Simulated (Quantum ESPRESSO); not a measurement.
Quantum ESPRESSO run on GaSb (F-43m, 2 atoms in the cell): self-consistent single point

Computed with PBE, PSlibrary PAW (PBE) pseudopotentials (plane waves; Quantum ESPRESSO 7.5).

Input as run:

```fortran
&CONTROL
  calculation = 'scf'
  prefix = 'gasb'
  outdir = './work'
  pseudo_dir = './'
  verbosity = 'high'
  tprnfor = .true.
  tstress = .true.
/
&SYSTEM
  ibrav = 0
  nat = 2
  ntyp = 2
  ecutwfc = 70
  ecutrho = 420
  occupations = 'smearing'
  smearing = 'fd'
  degauss = 0.000734986
/
&ELECTRONS
  conv_thr = 1.0e-11
/
ATOMIC_SPECIES
Ga    69.7230  Ga.pbe-dn-kjpaw_psl.1.0.0.UPF
Sb   121.7600  Sb.pbe-n-kjpaw_psl.1.0.0.UPF
ATOMIC_POSITIONS {angstrom}
Ga    0.00000000    0.00000000    0.00000000
Sb    1.52500000    1.52500000    1.52500000
K_POINTS {automatic}
8 8 8  0 0 0
CELL_PARAMETERS {angstrom}
   0.00000000     3.05000000     3.05000000
   3.05000000     0.00000000     3.05000000
   3.05000000     3.05000000     0.00000000
```

Output, abridged:

```
     file Ga.pbe-dn-kjpaw_psl.1.0.0.UPF: wavefunction(s)  4S renormalized
     file Sb.pbe-n-kjpaw_psl.1.0.0.UPF: wavefunction(s)  5S renormalized
     Message from routine setup:
     using ibrav=0 with symmetry is DISCOURAGED, use correct ibrav instead
     G-vector sticks info
     --------------------
     sticks:   dense  smooth     PW     G-vecs:    dense   smooth      PW
     Sum        1921    1285    379                55657    30395    4909

     bravais-lattice index     =            0
     lattice parameter (alat)  =       8.1511  a.u.
     unit-cell volume          =     382.9359 (a.u.)^3
     number of atoms/cell      =            2
     number of atomic types    =            2
     number of electrons       =        18.00
     number of Kohn-Sham states=           13
     kinetic-energy cutoff     =      70.0000  Ry
     charge density cutoff     =     420.0000  Ry
     scf convergence threshold =      1.0E-11
     mixing beta               =       0.7000
     number of iterations used =            8  plain     mixing
     Exchange-correlation= SLA  PW   PBX  PBC
                           (   1   4   3   4   0   0   0)

     crystal axes: (cart. coord. in units of alat)
               a(1) = (   0.000000   0.707107   0.707107 )
               a(2) = (   0.707107   0.000000   0.707107 )
               a(3) = (   0.707107   0.707107   0.000000 )

     reciprocal axes: (cart. coord. in units 2 pi/alat)
               b(1) = ( -0.707107  0.707107  0.707107 )
               b(2) = (  0.707107 -0.707107  0.707107 )
               b(3) = (  0.707107  0.707107 -0.707107 )

     ./Ga.pbe-dn-kjpaw_psl.1.0.0.UPF
     Pseudo is Projector augmented-wave + core cor, Zval = 13.0
     Shape of augmentation charge: PSQ
     Using radial grid of 1205 points,  6 beta functions with:
     Q(r) pseudized with 0 coefficients

     ./Sb.pbe-n-kjpaw_psl.1.0.0.UPF
     Pseudo is Projector augmented-wave + core cor, Zval =  5.0
     Shape of augmentation charge: PSQ
     Using radial grid of 1243 points,  6 beta functions with:
     Q(r) pseudized with 0 coefficients

     atomic species   valence    mass     pseudopotential
     Ga               13.00    69.72300     Ga( 1.00)
     Sb                5.00   121.76000     Sb( 1.00)

     24 Sym. Ops. (no inversion) found

   Cartesian axes

     site n.     atom                  positions (alat units)
         1        Ga     tau(   1) = (   0.0000000   0.0000000   0.0000000  )
         2        Sb     tau(   2) = (   0.3535534   0.3535534   0.3535534  )

   Crystallographic axes

     site n.     atom                  positions (cryst. coord.)
         1        Ga     tau(   1) = (  0.0000000  0.0000000  0.0000000  )
         2        Sb     tau(   2) = (  0.2500000  0.2500000  0.2500000  )

     number of k points=    29  Fermi-Dirac smearing, width (Ry)=  0.0007
                       cart. coord. in units 2pi/alat
        k(    1) = (   0.0000000   0.0000000   0.0000000), wk =   0.0039062
        k(    2) = (   0.0883883   0.0883883  -0.0883883), wk =   0.0312500
        k(    3) = (   0.1767767   0.1767767  -0.1767767), wk =   0.0312500
   [... 26 lines left out ...]

     Dense  grid:    55657 G-vectors     FFT dimensions: (  54,  54,  54)

     Smooth grid:    30395 G-vectors     FFT dimensions: (  45,  45,  45)

     Initial potential from superposition of free atoms

     starting charge      17.9965, renormalised to      18.0000

     Self-consistent Calculation

     iteration #  1     ecut=    70.00 Ry     beta= 0.70
     Davidson diagonalization with overlap

---- Real-time Memory Report at c_bands before calling an iterative solver
           223 MiB given to the printing process from OS
            63 MiB allocation reported by mallinfo(arena+hblkhd)
------------------
     ethr =  1.00E-02,  avg # of iterations =  3.9

     Threshold (ethr) on eigenvalues was too large:
     Diagonalizing with lowered threshold

     Davidson diagonalization with overlap

---- Real-time Memory Report at c_bands before calling an iterative solver
           252 MiB given to the printing process from OS
            77 MiB allocation reported by mallinfo(arena+hblkhd)
------------------
     ethr =  1.11E-04,  avg # of iterations =  8.4

     total energy              =    -625.60858289 Ry
     estimated scf accuracy    <       0.02670731 Ry

     iteration #  2     ecut=    70.00 Ry     beta= 0.70
     Davidson diagonalization with overlap

---- Real-time Memory Report at c_bands before calling an iterative solver
           258 MiB given to the printing process from OS
            83 MiB allocation reported by mallinfo(arena+hblkhd)
------------------
     ethr =  1.48E-04,  avg # of iterations =  2.1

     total energy              =    -625.61084441 Ry
     estimated scf accuracy    <       0.00260689 Ry

     iteration #  3     ecut=    70.00 Ry     beta= 0.70
     Davidson diagonalization with overlap

---- Real-time Memory Report at c_bands before calling an iterative solver
           258 MiB given to the printing process from OS
            84 MiB allocation reported by mallinfo(arena+hblkhd)
------------------
     ethr =  1.45E-05,  avg # of iterations =  7.6

     total energy              =    -625.61306121 Ry
     estimated scf accuracy    <       0.00081175 Ry

   [... 10 blocks of this kind left out ...]

     iteration # 14     ecut=    70.00 Ry     beta= 0.70
     Davidson diagonalization with overlap

---- Real-time Memory Report at c_bands before calling an iterative solver
           263 MiB given to the printing process from OS
            91 MiB allocation reported by mallinfo(arena+hblkhd)
------------------
     ethr =  4.32E-11,  avg # of iterations =  6.2

     total energy              =    -625.61332325 Ry
     estimated scf accuracy    <          6.9E-10 Ry

     iteration # 15     ecut=    70.00 Ry     beta= 0.70
     Davidson diagonalization with overlap

---- Real-time Memory Report at c_bands before calling an iterative solver
           263 MiB given to the printing process from OS
            91 MiB allocation reported by mallinfo(arena+hblkhd)
------------------
     ethr =  3.85E-12,  avg # of iterations =  5.6

     End of self-consistent calculation

          k = 0.0000 0.0000 0.0000 (  3767 PWs)   bands (ev):

    -8.9320  -8.9320  -8.9320  -8.8815  -8.8815  -5.4418   6.0936   6.0936
     6.0936   6.2132   8.8739   8.8739   8.8739

     occupation numbers
     1.0000   1.0000   1.0000   1.0000   1.0000   1.0000   0.9985   0.9985
     0.9985   0.0044   0.0000   0.0000   0.0000

          k = 0.0884 0.0884-0.0884 (  3773 PWs)   bands (ev):

    -8.9363  -8.9301  -8.9301  -8.8817  -8.8817  -5.2803   4.0947   5.8364
     5.8364   7.1727   9.2274   9.2274   9.5489

     occupation numbers
     1.0000   1.0000   1.0000   1.0000   1.0000   1.0000   1.0000   1.0000
     1.0000   0.0000   0.0000   0.0000   0.0000

   [... 27 blocks of this kind left out ...]

     the Fermi energy is     6.1589 ev

!    total energy              =    -625.61332325 Ry
     estimated scf accuracy    <          2.1E-12 Ry
     smearing contrib. (-TS)   =      -0.00000018 Ry
     internal energy E=F+TS    =    -625.61332307 Ry

     The total energy is F=E-TS. E is the sum of the following terms:
     one-electron contribution =    -128.89771327 Ry
     hartree contribution      =      79.35598819 Ry
     xc contribution           =     -50.39626110 Ry
     ewald contribution        =     -86.20512934 Ry
     one-center paw contrib.   =    -439.47020755 Ry
      -> PAW hartree energy AE =     149.91786422 Ry
      -> PAW hartree energy PS =    -147.95077901 Ry
      -> PAW xc energy AE      =    -491.19181436 Ry
      -> PAW xc energy PS      =      49.75452161 Ry
      -> total E_H with PAW    =      81.32307339 Ry
      -> total E_XC with PAW   =    -491.83355385 Ry

     convergence has been achieved in  15 iterations

     Forces acting on atoms (cartesian axes, Ry/au):

     atom    1 type  1   force =     0.00000000    0.00000000    0.00000000
     atom    2 type  2   force =     0.00000000    0.00000000    0.00000000

     Total force =     0.000000     Total SCF correction =     0.000000

          total   stress  (Ry/bohr**3)                   (kbar)     P=       27.10
   0.00018424   0.00000000   0.00000000           27.10        0.00        0.00
   0.00000000   0.00018424  -0.00000000            0.00       27.10       -0.00
   0.00000000  -0.00000000   0.00018424            0.00       -0.00       27.10

   JOB DONE.
```

The run converged in 15 iterations.

The starting cell has typed, rounded lattice constants, without a prior relaxation at this level.

Cost on one core of a shared machine: roughly 50 s.
